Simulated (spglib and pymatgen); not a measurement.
```yaml
crystal:
  lattice:
    - [1.82195, 1.05191, 6.55565]
    - [-1.82195, 1.05191, 6.55565]
    - [0.00000, -2.10381, 6.55565]
  atoms:
    - { symbol: Rb, position: [0.00000, 0.00000, 0.00000] }
    - { symbol: Nd, position: [0.50000, 0.50000, 0.50000] }
    - { symbol: O, position: [0.22745, 0.22745, 0.22745] }
    - { symbol: O, position: [0.77255, 0.77255, 0.77255] }
```

Problem. Write the same structure as an XYZ file.

Solution. 
```xyz
4
Lattice="1.8220 1.0519 6.5557 -1.8220 1.0519 6.5557 0.0000 -2.1038 6.5557" Properties=species:S:1:pos:R:3 pbc="T T T"
Rb     1.8220     1.0519     6.5557
Nd     0.0000     0.0000     9.8335
O      0.0000     0.0000     4.4732
O      0.0000     0.0000    15.1937
```

The structure is the DFT-relaxed one (GGA, GGA+U or r2SCAN) of Materials Project entry mp-7973. (spglib and pymatgen; tolerance 0.01 Å.)
